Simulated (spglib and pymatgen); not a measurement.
CaCu3O4 structure problem

Space group Pm-3n (No. 223); a = b = c = 5.542 Å, α = β = γ = 90.00°

```tsv
atom	site	symmetry	x	y	z
Ca	2a	m-3.	0.0000	0.0000	0.0000
Cu	6d	-4m.2	0.0000	0.2500	0.5000
O	8e	.32	0.2500	0.2500	0.2500
```

Question: With the formal charges Ca +2, Cu +2, O -2, give the electrostatic site potentials and the Ewald energy per formula unit.

Answer: Ewald energy -184.76 eV per CaCu3O4 (-17827 kJ/mol). Potentials: Ca (2a) -21.61 V, Cu (6d) -23.90 V, O (8e) 22.86 V (zero of potential: the cell average). This is the point-charge term alone, without repulsion, polarisation or covalency.

The structure is the DFT-relaxed one (GGA, GGA+U or r2SCAN) of Materials Project entry mp-1147653. Worked out with spglib and pymatgen to 0.01 Å.
